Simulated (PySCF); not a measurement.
Gas-phase reaction: SiO + H₂O + H₂O₂ + 3 SiF₄ → 4 SiF₃OH

Method: PySCF energies plus ideal-gas RRHO corrections (1 bar). S°(298 K) at PBE0/def2-TZVP differs from the NASA 1993 table for H₂O₂ (-8 J/mol/K); whether the harmonic model or the table's entry is off was not settled. † marks an energy on the PBE0/def2-TZVP geometry and frequencies; other levels use their own. CCSD(T) freezes the core. 6-31G* has spherical d functions here. All species are closed-shell singlets. B3LYP is the form with VWN-RPA correlation. No R ln 2 is added for the mirror-image form of H₂O₂. SiF₃OH: computed as isolated molecules; such fragments, hydroxides, amides, oligomers or adducts are transient or little studied in the gas. CCSD(T) isn't extrapolated to the basis-set limit; its ΔH°(298 K) is -816.3 kJ in def2-SVP and -875.7 kJ in def2-TZVPP. The harmonic model lacks anharmonicity and excited electronic states, which grow with temperature; levels with a mode under 35 cm⁻¹ are left out. Internal rotation in H₂O₂, SiF₃OH is treated as a harmonic vibration of one conformer, which makes the entropy rough. Warning, large T1 diagnostic: SiO (CCSD(T)/def2-SVP†).

ΔH° and ΔS° at 298 K: B3LYP/6-31G* -812 kJ, -200 J/K; BLYP/def2-TZVP† -788 kJ, -213 J/K; CCSD(T)/def2-SVP† -816 kJ, -213 J/K.

With the heat capacities included, give log10 K (1 bar) at 500, 600, 800, 1000, 2500 K from B3LYP/6-31G*, BLYP/def2-TZVP†, CCSD(T)/def2-SVP†.


```json
[
 {"T (K)": "500", "B3LYP/6-31G*": "74.5", "BLYP/def2-TZVP†": "71.3", "CCSD(T)/def2-SVP†": "74.3"},
 {"T (K)": "600", "B3LYP/6-31G*": "60.4", "BLYP/def2-TZVP†": "57.7", "CCSD(T)/def2-SVP†": "60.2"},
 {"T (K)": "800", "B3LYP/6-31G*": "43.0", "BLYP/def2-TZVP†": "40.7", "CCSD(T)/def2-SVP†": "42.6"},
 {"T (K)": "1000", "B3LYP/6-31G*": "32.6", "BLYP/def2-TZVP†": "30.7", "CCSD(T)/def2-SVP†": "32.2"},
 {"T (K)": "2500", "B3LYP/6-31G*": "8.3", "BLYP/def2-TZVP†": "7.1", "CCSD(T)/def2-SVP†": "7.7"}
]
```
